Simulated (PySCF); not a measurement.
Gas-phase reaction: NH3 ⇌ NH + H2

Computed with PySCF and rigid-rotor harmonic-oscillator thermochemistry at 1 bar. The comparison is the NASA 1993 polynomial table, which mixes measured and estimated data. † marks an energy on the PBE0/def2-TZVP geometry and frequencies; other levels use their own. MP2 freezes the core. 6-31G* has spherical d functions here. Open shells (unrestricted): NH (multiplicity 3); the rest are closed-shell singlets. MP2 isn't extrapolated to the basis-set limit; its ΔH°(298 K) is 387.9 kJ in def2-SVP and 413.7 kJ in def2-TZVPP. The harmonic model lacks anharmonicity and excited electronic states, which grow with temperature; levels with a mode under 35 cm⁻¹ are left out. The table's entry may be an old estimate for NH (not checked at source).

log10 K (1 bar standard state):

```csv
T (K),table,HF/6-31G*,M06-2X/def2-TZVP†,MP2/def2-SVP†
500,-35.8,-16.3,-35.0,-34.2
600,-28.7,-12.5,-28.0,-27.3
1200,-10.8,-2.6,-10.4,-10.1
1800,-4.8,0.7,-4.5,-4.3
2500,-1.4,2.6,-1.2,-1.1
```
Ten kJ in ΔG° is worth 1.04 decades in K at 500 K and 0.21 at 2500 K.
